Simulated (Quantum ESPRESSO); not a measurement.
# Habitual settings against a tight run: CsAsF₆ (P1, 8 atoms in the cell)

Self-consistent single point.

```xyz
8
Lattice="3.8559 2.2262 2.6221 -3.8559 2.2262 2.6221 0.0000 -4.4524 2.6221" Properties=species:S:1:pos:R:3 pbc="T T T"
Cs    -0.0239     0.0329     3.8545
As     0.0343    -0.0210     0.0361
F     -0.2579    -2.9945     3.6354
F      0.2549     2.9938     4.3780
F      2.8372     1.2523     3.5644
F     -2.8519    -1.3079     4.1454
F     -2.4609     1.8737     3.6339
F      2.4681    -1.8293     4.2839
```

Method of the run: PBEsol, GBRV 1.5 ultrasoft (PBESOL) pseudopotentials (plane waves; Quantum ESPRESSO 7.5).

Base settings: ecutwfc = 40 Ry; ecutrho = 200 Ry; occupations = fixed; potentials = {Cs: cs_pbesol_v1.uspp.F.UPF, As: as_pbesol_v1.uspp.F.UPF, F: f_pbesol_v1.4.uspp.F.UPF}; K_POINTS = automatic 4 4 4 0 0 0; nbnd = 30; conv_thr = 1e-11 Ry; mixing_beta = 0.7.

Tight run (finer mesh or higher cutoff; not a proven limit): ecutwfc: 40 Ry → 56 Ry; ecutrho: 200 Ry → 280 Ry; conv_thr: 1e-11 Ry → 7.3e-11 Ry; K_POINTS: automatic 4 4 4 0 0 0 → automatic 6 6 6 0 0 0. It gave top of the valence band (on the code's own zero) 0.05 eV; gap on the k-point mesh 5.52 eV; pressure 5.14 GPa; largest force (vector length) 3.491 eV/Å.

Quick runs, as changes from the base:
- A: the base itself
- B: ecutwfc: 40 Ry → 20 Ry; ecutrho: 200 Ry → 100 Ry; pseudopotentials: {Cs: cs_pbesol_v1.uspp.F.UPF, As: as_pbesol_v1.uspp.F.UPF, F: f_pbesol_v1.4.uspp.F.UPF} → {Cs: cs_lda_v1.uspp.F.UPF, As: as_lda_v1.uspp.F.UPF, F: f_lda_v1.4.uspp.F.UPF} [LDA (PZ)]
- C: ecutwfc: 40 Ry → 28 Ry; ecutrho: 200 Ry → 140 Ry; conv_thr: 1e-11 Ry → 7.3e-05 Ry
- D: ecutwfc: 40 Ry → 32 Ry; ecutrho: 200 Ry → 160 Ry; occupations: fixed → smearing; nbnd: 30 → default; K_POINTS: automatic 4 4 4 0 0 0 → automatic 2 2 2 0 0 0; smearing: default → marzari-vanderbilt; degauss: default → 0.0099958 Ry
- E: ecutwfc: 40 Ry → 24 Ry; ecutrho: 200 Ry → 120 Ry; occupations: fixed → smearing; nbnd: 30 → default; conv_thr: 1e-11 Ry → 7.3e-06 Ry; K_POINTS: automatic 4 4 4 0 0 0 → automatic 1 1 1 0 0 0; smearing: default → methfessel-paxton; degauss: default → 0.0099958 Ry

Dashes: energy of B, another energy zero; gap of E, left out as unsure on this mesh or at this smearing; time of E, under 30 s.

Gaps are read on each run's own mesh, which may miss the band edges.

† marks runs with another functional, U, potentials or spin treatment: their distance from the tight run is not a convergence error alone.

The count of work is k-points × plane waves × bands × iterations; it is no time. Core times come from one kind of shared machine and are given to one figure; runs under 30 s give none.

The starting cell comes from a database of computed structures (which also holds hypothetical and non-ambient phases and stackings), without a prior relaxation at this level. Its atoms were displaced at random from the sites of space group no. 148. In the base run, with a pressure of about 5 GPa the cell is away from its equilibrium volume at this level. In the base run, forces exceed 1 eV/Å.

```csv
run,energy less tight (meV/atom),pressure less tight (GPa),largest miss in a force vector (eV/Å),gap on the mesh less tight (eV),count of work / tight,core time / tight (rough)
A,5.9,-0.22,0.033,0.003,0.21,0.2
B†,–,-117.36,0.235,-0.233,0.069,0.07
C,334.7,-17.23,0.031,0.002,0.057,0.07
D,87.4,-5.86,0.067,-0.002,0.038,0.06
E,1138.6,-46.66,0.390,–,0.0016,–
```

Among the runs at the tight run's level, the energy misses run from 5.9 to 1138.6 meV/atom.

Left out of this page: 1 run of the series outside the window shown, repeating another row's setting, or not comparable.
